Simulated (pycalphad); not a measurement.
Computed with pycalphad from the COST 507 light-alloy database (1999), at 1 atm. No gas phase is included, though pure Mg would boil below 1650 K. The data set is of 1999 and partly superseded. Not assessed as a whole: an extrapolation from subsystems, which can miss ternary compounds. Diffusion is slow at the low end, where real alloys seldom reach equilibrium.

Molar enthalpy of Al-2.31Mn-1.29Cr-0.82Mg (at.%) in equilibrium (SER reference):

| T (K) | H (kJ/mol) | phases |
|---|---|---|
| 1650 | 49.99 | liquid |
| 1550 | 46.76 | liquid |
| 1450 | 43.54 | liquid |
| 1350 | 40.32 | liquid |
| 1250 | 37.11 | liquid |
| 1150 | 33.91 | liquid |
| 1100 | 32.31 | liquid |
| 1050 | 30.13 | liquid + AL11CR2 |
| 950 | 24.22 | liquid + AL13CR2 + AL6MN |
| 900 | 13.49 | fcc + AL6MN + AL13CR2 |
| 850 | 11.71 | fcc + AL6MN + AL13CR2 |
| 750 | 8.47 | fcc + AL6MN + AL13CR2 |
| 650 | 5.48 | fcc + AL6MN + AL13CR2 |
| 550 | 2.62 | fcc + AL12MN + AL13CR2 |
| 450 | -0.09 | fcc + AL12MN + AL13CR2 |
| 350 | -2.69 | fcc + AL12MN + AL13CR2 + ALMG_BETA |

Cooling from 1100 K to 900 K, across the freezing range, releases 18.8 kJ/mol, or 674 J/g. The slope is 32 J/(mol K) in the liquid and 36 J/(mol K) just below the solidus, where it includes any heat of precipitation. Liquidus 1078 K, solidus 918 K. Changes were sought between steps of 50 K, so a narrower field can be missed.

Database names, with the compositions (at.%) that they take in these runs: AL11CR2: Al 85 Cr 15; AL13CR2: Al 87 Cr 13; AL6MN: Al 86 Mn 14; AL12MN: Al 92 Mn 8; ALMG_BETA: Al 61 Mg 39.
